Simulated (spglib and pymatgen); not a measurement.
```cif
data_Ca3Ge6
_chemical_formula_sum 'Ca3 Ge6'
_space_group_name_H-M_alt 'R-3m :H'
_space_group_IT_number 166
_space_group_name_Hall '-R 3 2"'
_cell_length_a 3.97537
_cell_length_b 3.97537
_cell_length_c 15.74283
_cell_angle_alpha 90.000
_cell_angle_beta 90.000
_cell_angle_gamma 120.000
loop_
_atom_site_label
_atom_site_type_symbol
_atom_site_symmetry_multiplicity
_atom_site_Wyckoff_symbol
_atom_site_fract_x
_atom_site_fract_y
_atom_site_fract_z
_atom_site_occupancy
Ca1 Ca 3 a 0.00000 0.00000 0.00000 1
Ge1 Ge 6 c 0.00000 0.00000 0.20147 1
```

Decompose the zone-centre vibrations into irreducible representations and say which are IR or Raman active.

Point group -3m, 3 atoms in the primitive cell, 9 modes. Γ = A1g + Eg + 2A2u + 2Eu. Acoustic: A2u + Eu. IR active: A2u + Eu. Raman active: A1g + Eg. Silent: none. (Labels as in phonopy's character tables, standard setting.)

Structure: Materials Project mp-567456, relaxed with DFT. By spglib and pymatgen, symprec 0.01 Å.
